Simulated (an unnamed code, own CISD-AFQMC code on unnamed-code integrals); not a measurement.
Isomers of CH4Si. All species are isolated molecules in the gas phase. Strings in code marks are SMILES.

Quantity: electronic energy of isomers of CH4Si relative to `C=[SiH2]`, in eV. The restricted reference of `C=[SiH2]` and `C[SiH]` is unstable towards unrestricted orbitals. AFQMC values (own CISD-AFQMC code on the unnamed code integrals) carry a statistical error of up to ±0.015 eV (one standard error) and the bias of the phaseless constraint.

Case: `C[SiH]`. Geometry of `C[SiH]` (neutral, multiplicity 1, Å):

```xyz
6

C     -0.5234    -0.0780    -0.0423
Si     1.2502    -0.7292    -0.2556
H     -1.2895    -0.7940    -0.3395
H     -0.6548     0.8437    -0.6222
H     -0.6905     0.2056     1.0042
H      1.9079     0.5519     0.2554
```

### Question
Give the electronic energy of isomers of CH4Si relative to `C=[SiH2]` at the level composite: frozen-core CCSD(T) with HF/cc-pV5Z and the correlation energy extrapolated as X^-3 from cc-pVQZ and cc-pV5Z, plus phaseless AFQMC minus CCSD(T) in cc-pVTZ // B3LYP-D3(BJ)/def2-TZVP (unnamed code).

### Answer
0.122 eV.
